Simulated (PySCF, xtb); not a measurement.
Br2Pb, SMILES [Br][Pb][Br] (connectivity only; charge and spin as stated), charge -1, multiplicity 2.

Harmonic wavenumbers (cm⁻¹) from GFN2-xTB (xtb) at its own minimum, in rising order: 42, 151, 161.

Task: What does PBE0-D3(BJ)/def2-SVPD run with PySCF give at its own minimum? (An estimate is asked for; the answer gives what the named calculation found.)

Result: 44, 152, 163. Paired by order, the mean absolute difference is 2 cm⁻¹ and the zero-point energies are 0.5 and 0.5 kcal/mol.
